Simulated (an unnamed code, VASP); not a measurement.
# TiZnSi (TiZnSi in the AlB2 type) in two plane-wave programs, part 2 of 2

Wanted: the spread between two codes on one cell, functional and k mesh. The cell is generated by rule, not measured, and may not be a known phase. The cell is taken from a series of runs on this material, whose earlier steps may have relaxed, scaled, displaced or heated it; both programs get it as it stands.

VASP 6.6.1 and the unnamed code.

So far: Set-up; VASP: relaxation of cell and atoms, PBEsol.

The structure was built from a prototype and need not be the compound's stable phase.

### 3. The unnamed code: relaxation of cell and atoms, PBEsol

Level of this step: the unnamed code beside VASP: Kohn-Sham DFT, plane waves, PBEsol (unnamed code).

The unnamed code runs on its PAW soft_1 files.

The same cell, functional, mesh and smearing now go to the unnamed code, which takes its cutoff from its data sets.

input.yaml reads:

```yaml
crystal:
  lattice:
    - [4.1042369414, -3.06e-06, 0.0]
    - [-2.0521158206, 3.5543749844, 0.0]
    - [0.0, 0.0, 2.8774407487]
  atoms:
    - { symbol: Ti, position: [0.0, 0.0, 0.0] }
    - { symbol: Si, position: [0.3333333333, 0.6666666667, 0.5] }
    - { symbol: Zn, position: [0.6666666667, 0.3333333333, 0.5] }
kpoints:
  mp_grid: { grid: [9, 9, 10] }
hamiltonian:
  xc: pbesol
  pseudopotentials: { kind: paw, paw: { folder: soft_1 }, xc_functional: pbe }
scf:
  occupations: { method: methfessel_paxton, width: 0.2 }
output:
  forces: true
  stress: true
  eigenvalues: true
relax:
  adjacent_minimum: "off"
  f_tol: 0.001
  max_steps: 60
  cell: { stress_tol: 0.01 }
```

The run is started by

```
$ dft run input.yaml --threads 4 --pin off --max-ram 12288MiB --backend cpu --events-out ev --progress --plain --runs-dir out
```

Numbers of over 12 decimals in the logs are rounded to 6 here.

Output:

```text
Engine: dft, aarch64-unknown-linux-gnu
Pseudopotentials: kind: paw
Pseudopotential: Ti, paw, valence charge 12, recommended cutoff 420 eV (normal), soft_1/Ti.paw
Pseudopotential: Si, paw, valence charge 4, recommended cutoff 420 eV (normal), soft_1/Si.paw
Pseudopotential: Zn, paw, valence charge 12, recommended cutoff 420 eV (normal), soft_1/Zn.paw
Functional definition: PBEsol
  exchange = pbesol_x
  correlation = pbesol_c
Crystal: 3 atoms, lattice volume = 41.976 Å³
Basis set: ecut = 420 eV, 825 PW (Γ), exchange–correlation on 60×60×40 points (8 copies of the dense FFT grid, shifted against one another)
Bands: 18, of which v1, the nominal top of the filled ones, is band 14 counted from 1 (13 counted from 0)
Symmetry: 12 space group operations
Space group: P-6m2 (ITA 187), of the structure as read, at distance tolerance 3.5e-5 Å
k-points: 72 of 810 (time reversal used)
Non-local potential: Ti, projectors of the file, l = 0: 3, l = 1: 2, l = 2: 3, l = 3: 1
Non-local potential: Si, projectors of the file, l = 0: 2, l = 1: 2, l = 2: 1
Non-local potential: Zn, projectors of the file, l = 0: 2, l = 1: 2, l = 2: 3, l = 3: 1
PAW form: soft (Blöchl's): semilocal exchange-correlation on the pseudo side does not see the compensation charge
PAW frozen core: Ti, regenerated for the run's functional, and the local potential with it (the file was generated under x = pbe(κ = 0.804, μ = 0.219515), c = pbe(β = 0.066725))
PAW frozen core: Si, regenerated for the run's functional, and the local potential with it (the file was generated under x = pbe(κ = 0.804, μ = 0.219515), c = pbe(β = 0.066725))
PAW frozen core: Zn, regenerated for the run's functional, and the local potential with it (the file was generated under x = pbe(κ = 0.804, μ = 0.219515), c = pbe(β = 0.066725))
PAW one-centre angular grid: Ti, 590 points (default); XC on 64 Gauss nodes
PAW one-centre angular grid: Si, 110 points (default); XC on 64 Gauss nodes
PAW one-centre angular grid: Zn, 590 points (default); XC on 64 Gauss nodes
Initial density: superposition of atomic densities (chi_scale 0.1, normalization cell, long waves kept (reshape's long-wave potential 0.00 eV rms))
Initial wavefunctions: pseudopotential atomic-orbital guess
Functional: x = pbesol(κ = 0.804, μ = 0.123457), c = pbesol(β = 0.046)
SCF iter   1: F=—  HF=-6378.450522 eV  |F-HF|=—  |Δ(HF+E_count)|=         —  Δρ=1.04e-1  dr2=4.34e0  ethr=3.10e-3  ⟨swp⟩=5.1  Hψ=6638  notcnv=0
preconditioner: auto → none  [metal: Δε(μ)=0.037 eV  Ē_g=6.608 eV  σ=0.200 eV  W_gap=0.15  n_scr=8 (ndim 8)  ℏωp=25.6 eV  f_vac=0.000  D(μ)=2.06/eV (n_scr^D=20)  sad-step TF]
SCF iter   2: F=—  HF=-6377.752666 eV  |F-HF|=—  |Δ(HF+E_count)|=   6.98e-1  S|Δr|=    0.00e0  Δρ=3.96e-2  dr2=1.16e0  ethr=3.10e-3  ⟨swp⟩=2.0  Hψ=2810  notcnv=0
SCF iter   3: F=—  HF=-6377.442199 eV  |F-HF|=—  |Δ(HF+E_count)|=   3.10e-1  S|Δr|=    0.00e0  Δρ=1.44e-2  dr2=6.40e-2  ethr=3.10e-3  ⟨swp⟩=2.9  Hψ=2780  notcnv=0
SCF iter   4: F=—  HF=-6377.424296 eV  |F-HF|=—  |Δ(HF+E_count)|=   1.79e-2  S|Δr|=    0.00e0  Δρ=2.53e-3  dr2=1.04e-3  ethr=2.29e-4  ⟨swp⟩=2.0  Hψ=2234  notcnv=0
SCF iter   5: F=—  HF=-6377.426589 eV  |F-HF|=—  |Δ(HF+E_count)|=   2.29e-3  S|Δr|=    0.00e0  Δρ=2.24e-3  dr2=1.18e-3  ethr=3.72e-6  ⟨swp⟩=2.0  Hψ=2059  notcnv=0
SCF iter   6: F=—  HF=-6377.426523 eV  |F-HF|=—  |Δ(HF+E_count)|=   6.60e-5  S|Δr|=    0.00e0  Δρ=2.85e-4  dr2=2.13e-5  ethr=3.72e-6  ⟨swp⟩=2.0  Hψ=1882  notcnv=0
SCF iter   7: F=—  HF=-6377.426494 eV  |F-HF|=—  |Δ(HF+E_count)|=   2.93e-5  S|Δr|=    0.00e0  Δρ=6.38e-5  dr2=1.57e-6  ethr=7.59e-8  ⟨swp⟩=2.0  Hψ=2313  notcnv=0
SCF iter   8: F=-6377.426493 eV  HF=-6377.426493 eV  |F-HF|=4.70e-8  |Δ(HF+E_count)|=   4.47e-7  S|Δr|=    0.00e0  Δρ=1.28e-5  dr2=5.02e-8  ethr=3.57e-10  ⟨swp⟩=3.7  Hψ=6151  notcnv=0
SCF 1 converged in 8 iterations: F = -6377.426493 eV  dr2 = 5.02e-8
  greatest PAW one-centre occupation: 0.998 electrons in one spin orbital (limit 2), on the Ti atom at site 0 (counted from 0), in its partial waves of l = 0
relax step   1: F+E_penalty+E_count = -6377.42649320 eV  Δ(F+E_penalty+E_count) = +0.000e0 eV  max|allowed force component| = 5.705e-17 eV/Å  Δτ_max = 0.0000 Å  P = -0.024 GPa  Ω = 41.976 Å³  (8 SCF iters, dr2 threshold 1.00e-7 eV, accepted)
[...]
relax step   2: F+E_penalty+E_count = -6377.42649749 eV  Δ(F+E_penalty+E_count) = -4.291e-6 eV  max|allowed force component| = 4.009e-17 eV/Å  Δτ_max = 0.0000 Å  P = +0.010 GPa  Ω = 41.965 Å³  energy of the carried Pulay correction = +2.893e-6 eV  (4 SCF iters, dr2 threshold 4.59e-9 eV, accepted)
[...]
relax step   3: F+E_penalty+E_count = -6377.42649733 eV  Δ(F+E_penalty+E_count) = +1.637e-7 eV  max|allowed force component| = 3.392e-17 eV/Å  Δτ_max = 0.0000 Å  P = +0.006 GPa  Ω = 41.966 Å³  energy of the carried Pulay correction = +2.597e-6 eV  (3 SCF iters, dr2 threshold 4.88e-10 eV, accepted)
[...]
relax step   4: F+E_penalty+E_count = -6377.42649506 eV  Δ(F+E_penalty+E_count) = +2.269e-6 eV  max|allowed force component| = 3.238e-17 eV/Å  Δτ_max = 0.0000 Å  P = +0.005 GPa  Ω = 41.966 Å³  stress off target by 8.29e-3 GPa  SCF on the basis re-selected at this cell (its energy is not comparable with the rows above)  (6 SCF iters)
basis re-selected at this cell: Δ(F+E_penalty+E_count) = +2.269e-6 eV, ΔP = -0.000 GPa vs the last step (what re-selecting the basis moved, of the pressure what is left beyond the Pulay correction that the steps carried, after the strain that the cell walked since its last selection, with what the two solves' SCF thresholds leave and, on support functions, any second-order correction that the steps lacked; it is no m [...]
SCF converged after 6 iterations
Stability not checked: this state was not tested for a lower state beside it, because cold or Methfessel-Paxton smearing, or corrected tetrahedra, fill the levels in a way that the test cannot read (fill_not_monotonic; see scf.lower_state_search)
Free energy (F): -6377.426495 eV
Harris-Foulkes:  -6377.426495 eV  (|F-HF|=9.09e-13)
Internal energy: -6377.422832 eV  (E = F + TS)
E sigma→0 (E₀):  -6377.425579 eV
Entropy (-TS):   -0.003663 eV (-1.221 meV/atom)
Fermi energy:    13.654596 eV
--- Per-component energies (eV) ---
  E_band       = -57.518016
  E_kinetic    = 475.428607
  E_local      = -2783.651370  (includes V_loc(G=0)·N_el)
  E_nonlocal   = 900.489672
  E_hartree    = 1094.568338
  E_xc         = -252.586856
  E_vxc        = -249.010973  (∫ρ·V_xc dr)
  E_paw        = -3372.005072  (= ΣΔE_a)
  E_vpaw       = -589.910356  (= ΣTr[D̂ρ^β])
  E_aug_tail   = -0.000271  (compensation charges beyond the density's cutoff)
  E_ewald      = -2440.634181
  E_core_change = 0.968301  (= ΣΔE_core)
  E_smearing   = -0.003663  (= −TS)
  E_closure    = 0.000000  (closes the sum)
  Σ components = -6377.426495   (vs F -6377.426495, Δ=0.00e0)
--- Forces (eV/Å), atoms counted from 1 ---
  atom   1  Ti     0.00000000    -0.00000000     0.00000000
  atom   2  Si    -0.00000000    -0.00000000     0.00000000
  atom   3  Zn    -0.00000000     0.00000000     0.00000000
  max |Σ_I F_I| component: 6.48e-17 eV/Å
--- Stress (GPa, compression-positive) ---
        0.008289      -0.000000       0.000000
       -0.000000       0.008289       0.000000
        0.000000       0.000000      -0.000121
  P = ⅓ Tr σ = 0.0055 GPa (0.055 kbar)
--- Band table (eV; the first three rows and the last of 72) ---
  k-point 0: bands = [... 10 lower, 10.2820, 10.2820, 12.0059, 13.5424, 15.2639, 15.2639, 15.3496, 15.3496]
  k-point 1: bands = [... 10 lower, 10.4513, 10.4513, 12.0873, 13.6557, 14.2808, 14.2808, 16.4549, 16.4549]
  k-point 2: bands = [... 10 lower, 10.9407, 10.9407, 11.8047, 13.4203, 13.4203, 13.9588, 15.3816, 17.1040]
  k-point 71: bands = [... 10 lower, 8.4964, 9.4909, 10.5604, 11.2733, 14.2909, 15.1959, 15.3598, 15.5996]
--- Relaxed structure (3 steps of the walk, 3 accepted, 1 SCFs on fresh bases) ---
  F+E_penalty+E_count = -6377.42649506 eV   max|allowed force component| = 3.238e-17 eV/Å   (the final SCF, on the basis selected at the relaxed cell)
  cell:  # Å, volume = 41.9663 Å³
    - [4.104311, -3.060091371208722e-6, 0.0]
    - [-2.052153, 3.554439, 0.0]
    - [0.0, 0.0, 2.876665]
  atoms:
    - { symbol: Ti, position: [0, 0, 0.0] }
    - { symbol: Si, position: [0.333333, 0.666667, 0.5] }
    - { symbol: Zn, position: [0.666667, 0.333333, 0.5] }
```

Run time: 5.5 s. Hardware: 4 threads of Arm Neoverse V2, shared host; peak memory 0.41 GiB.

### 4. Differences

Known differences besides the potentials themselves: the cutoff is 420 eV in the unnamed code and 500 eV in VASP; the unnamed code makes its cores anew for this functional, VASP keeps those of its PBE data sets; the unnamed code adds a Pulay correction to the stress that steers its cell, VASP none. Total energies have different zeros and are not compared.

Both answers:

| quantity | unnamed code | VASP | difference |
| --- | --- | --- | --- |
| volume (Å³) | 41.97 | 42.07 | -0.25 % |
| edge a after relaxation, in the typed setting (Å) | 4.104 | 4.108 | -0.09 % |
| edge c after relaxation, in the typed setting (Å) | 2.877 | 2.879 | -0.08 % |

### 5. Outcome

| Quantity | Value |
| --- | --- |
| difference in volume (relaxation of cell and atoms, PBEsol) | -0.25 % |

**Reading.** The difference in volume is -0.25 % (relaxation of cell and atoms, PBEsol), within the 1.2 % picked in this series as the mark of a large difference, as far as the stopping tolerances let one tell. How closely two codes agree says nothing of how well the functional describes the real material.

[Lines on the potential files, build, host, timing and source positions are cut from VASP's logs without a mark.]

[Logs are printed without paths, hosts, clocks, repeated set-up lines and the standing remarks that a program may print on its own settings, such as how far it seeks lower states.]

[Hosts, paths, dates, database ids (printed as entryN), source tags and the programs' standing remarks are cut or masked in the printed files.]

[VASP runs that did not converge can be left out without a line of their own.]
